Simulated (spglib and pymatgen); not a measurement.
**ZnSnAs₂ in P-4m2**

Space group P-4m2 (No. 115); a = b = 4.164 Å, c = 5.830 Å, α = β = γ = 90.00°

```csv
atom,site,symmetry,x,y,z
Zn,1a,-4m2,0.0000,0.0000,0.0000
Sn,1c,-4m2,0.5000,0.5000,0.5000
As,2g,2mm.,0.0000,0.5000,0.2249
```

In a 2×2×2 supercell of the conventional cell, repeated periodically, the Sn atom at (0.5000, 0.5000, 0.5000) of the first cell is removed; no atom relaxes.

**Question.** Which space group has the crystal after this change?

**Answer.** Tetragonal, point group -42m (order 8, from 8), Pearson symbol tP31. Geometry alone; nothing is said of energy. Sites in one of the equivalent settings:

Space group P-4m2 (No. 115); a = b = 8.3275 Å, c = 11.6609 Å, α = β = γ = 90.00°

| atom | site | symmetry | x | y | z |
|---|---|---|---|---|---|
| Zn | 8l | 1 | 0.2500 | 0.2500 | 0.2500 |
| Sn | 1d | -4m2 | 0.0000 | 0.0000 | 0.5000 |
| Sn | 2g | 2mm. | 0.0000 | 0.5000 | 0.0000 |
| Sn | 2g | 2mm. | 0.0000 | 0.5000 | 0.5000 |
| Sn | 1b | -4m2 | 0.5000 | 0.5000 | 0.0000 |
| Sn | 1c | -4m2 | 0.5000 | 0.5000 | 0.5000 |
| As | 4j | .m. | 0.0000 | 0.2500 | 0.1375 |
| As | 4j | .m. | 0.2500 | 0.0000 | 0.3625 |
| As | 4k | .m. | 0.5000 | 0.2500 | 0.1375 |
| As | 4k | .m. | 0.2500 | 0.5000 | 0.3625 |

Structure: Materials Project mp-1215434, relaxed with DFT. By spglib and pymatgen, symprec 0.01 Å.
